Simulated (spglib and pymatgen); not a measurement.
**Eu(NiGe)$_{2}$ in I4/mmm**

Space group I4/mmm (No. 139); a = 4.1063 Å, b = 4.1063 Å, c = 10.0493 Å, α = 90.00°, β = 90.00°, γ = 90.00°

```tsv
atom	site	symmetry	x	y	z
Eu	2a	4/mmm	0.0000	0.0000	0.0000
Ni	4d	-4m2	0.0000	0.5000	0.2500
Ge	4e	4mm	0.0000	0.0000	0.3647
```

In the conventional cell, repeated periodically, the Ge atom at (0.0000, 0.0000, 0.3647) of the first cell is replaced by Sc; no atom relaxes.

Problem. Give the symmetry of the changed crystal and its independent sites.

Solution. Tetragonal, point group 4mm (order 8, from 16), Pearson symbol tP10. (No energy is implied.) Sites in one of the equivalent settings:

Space group P4mm (No. 99); a = 4.106 Å, b = 4.106 Å, c = 10.049 Å, α = 90.00°, β = 90.00°, γ = 90.00°

| atom | site | symmetry | x | y | z |
|---|---|---|---|---|---|
| Eu | 1a | 4mm | 0.0000 | 0.0000 | 0.0000 |
| Ni | 2c | 2mm. | 0.0000 | 0.5000 | 0.2500 |
| Ge | 1b | 4mm | 0.5000 | 0.5000 | 0.1353 |
| Sc | 1a | 4mm | 0.0000 | 0.0000 | 0.3647 |
| Eu | 1b | 4mm | 0.5000 | 0.5000 | 0.5000 |
| Ni | 2c | 2mm. | 0.0000 | 0.5000 | 0.7500 |
| Ge | 1a | 4mm | 0.0000 | 0.0000 | 0.6353 |
| Ge | 1b | 4mm | 0.5000 | 0.5000 | 0.8647 |

Structure: Materials Project mp-3333, relaxed with DFT. Worked out with spglib and pymatgen to 0.01 Å.
